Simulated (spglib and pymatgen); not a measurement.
Y2NiGe6 in Amm2

Space group Amm2 (No. 38); a = 4.069 Å, b = 4.025 Å, c = 21.404 Å, α = 90.00°, β = 90.00°, γ = 90.00°

| atom | site | symmetry | x | y | z |
|---|---|---|---|---|---|
| Y | 2b | mm2 | 0.5000 | 0.5000 | 0.7231 |
| Y | 2b | mm2 | 0.5000 | 0.5000 | 0.3859 |
| Ni | 2a | mm2 | 0.0000 | 0.0000 | 0.4446 |
| Ge | 2b | mm2 | 0.5000 | 0.5000 | 0.0013 |
| Ge | 2b | mm2 | 0.5000 | 0.5000 | 0.1179 |
| Ge | 2a | mm2 | 0.0000 | 0.0000 | 0.0015 |
| Ge | 2a | mm2 | 0.0000 | 0.0000 | 0.1188 |
| Ge | 2a | mm2 | 0.0000 | 0.0000 | 0.3371 |
| Ge | 2a | mm2 | 0.0000 | 0.0000 | 0.7630 |

How many optical modes are there at Γ, of which symmetry, and which show in IR and Raman spectra?

Point group mm2, 9 atoms in the primitive cell, 27 modes. Γ = 9A1 + 9B1 + 9B2. Acoustic: A1 + B1 + B2. IR active: 8A1 + 8B1 + 8B2. Raman active: 8A1 + 8B1 + 8B2. Silent: none. (Labels as in phonopy's character tables, standard setting.)

Coordinates from mp-1205805 of the Materials Project (computed, not measured). Analysis: spglib and pymatgen, 0.01 Å.
